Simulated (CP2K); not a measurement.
A self-consistent single point of AgI (F-43m, 2 atoms in the cell) with CP2K.

Computed with PBE, GPW, TZVP-MOLOPT-SR-GTH basis, GTH-PBE potentials (GTH_POTENTIALS) in CP2K.

The change in words: lattice scaled by 0.98. Reference geometry:
```yaml
crystal:
  lattice:
    - [4.59619, 0.00000, 0.00000]
    - [2.29810, 3.98042, 0.00000]
    - [2.29810, 1.32681, 3.75278]
  atoms:
    - { symbol: Ag, position: [0.00000, 0.00000, 0.00000] }
    - { symbol: I, position: [0.25000, 0.25000, 0.25000] }
```

Reference input (self-consistent single point, DFT PBE, GPW, TZVP-MOLOPT-SR-GTH basis, GTH-PBE potentials (GTH_POTENTIALS)): CUTOFF = 500 Ry; REL_CUTOFF = 40 Ry; SMEAR/METHOD = FERMI_DIRAC; ELECTRONIC_TEMPERATURE = 580.23 K; KPOINTS/SCHEME = MONKHORST-PACK 9 9 9; XC_FUNCTIONAL = PBE; Ag/BASIS_SET = TZVP-MOLOPT-SR-GTH; Ag/POTENTIAL = GTH-PBE-q11; I/BASIS_SET = TZVP-MOLOPT-SR-GTH; I/POTENTIAL = GTH-PBE-q7; METHOD = GPW; EPS_DEFAULT = 1e-10. This run's input differs from it in these lines:

```diff
@@ -63,5 +63,5 @@
     &CELL
-      A 4.59619400 0.00000000 0.00000000
-      B 2.29809700 3.98042100 0.00000000
-      C 2.29809700 1.32680700 3.75277700
+      A 4.50427000 0.00000000 0.00000000
+      B 2.25213500 3.90081200 0.00000000
+      C 2.25213500 1.30027100 3.67772100
       PERIODIC XYZ
@@ -70,3 +70,3 @@
       Ag       0.00000000     0.00000000     0.00000000
-      I        2.29809700     1.32680700     0.93819425
+      I        2.25213500     1.30027075     0.91943025
     &END COORD
```

Output, abridged:

```
 SCF WAVEFUNCTION OPTIMIZATION

  Step     Update method      Time    Convergence         Total energy    Change
     1 NoMix/Diag. 0.20E+00      -     0.92891150       -48.5721478486 -4.86E+01
     2 Broy./Diag. 0.20E+00      -     0.00726963       -48.8405123040 -2.68E-01
     3 Broy./Diag. 0.20E+00      -     0.03110452       -48.6527152625  1.88E-01
     4 Broy./Diag. 0.20E+00      -     0.01488802       -48.4680982292  1.85E-01
     5 Broy./Diag. 0.20E+00      -     0.00500475       -48.4882686567 -2.02E-02
     6 Broy./Diag. 0.20E+00      -     0.00130255       -48.5139063666 -2.56E-02
   [... 4 lines left out ...]
    11 Broy./Diag. 0.20E+00      -     0.00013329       -48.5124705803 -1.25E-04
    12 Broy./Diag. 0.20E+00      -     0.00001567       -48.5124682158  2.36E-06
    13 Broy./Diag. 0.20E+00      -     0.00001378       -48.5124823688 -1.42E-05
    14 Broy./Diag. 0.20E+00      -     0.00000087       -48.5124917052 -9.34E-06
  *** SCF run converged in    14 steps ***

  Overlap energy of the core charge distribution:               0.00000000406764
  Self energy of the core charge distribution:                -84.56657463923058
  Core Hamiltonian energy:                                     25.42164525329088
  Hartree energy:                                              18.75028276505708
  Exchange-correlation energy:                                 -8.11784508784788
  Electronic entropic energy:                                  -0.00000000057832
  Fermi energy:                                                 0.13915101480589

  Total energy:                                               -48.51249170524118
  Total energy (extrapolated to T->0):                        -48.51249170495202

   [... lines left out ...]

 STRESS| Analytical stress tensor [bar]
 STRESS|                        x                   y                   z
 STRESS|      x        5.19442885268E+04  -7.20178838900E+00  -5.09244409992E+00
 STRESS|      y       -7.20178838900E+00   5.19526976710E+04  -2.98045487265E+00
 STRESS|      z       -5.09244409992E+00  -2.98045487265E+00   5.19547473965E+04
 STRESS| 1/3 Trace                                             5.19505778648E+04
```

The run converged in 14 iterations. Against the reference run the free energy goes up by 47.4 meV/atom, the pressure goes from 2.49 to 5.20 GPa and the gap on the mesh moves little (1.335 to 1.336 eV).

The starting cell has typed, rounded lattice constants, without a prior relaxation at this level. For this run, on top of that: lattice scaled by 0.98. Spin-orbit coupling is off. Values carry the incompleteness of an atom-centred basis. With a pressure of about 5 GPa the cell is away from its equilibrium volume at this level.

Cost on one core of a shared machine: roughly 40 s.
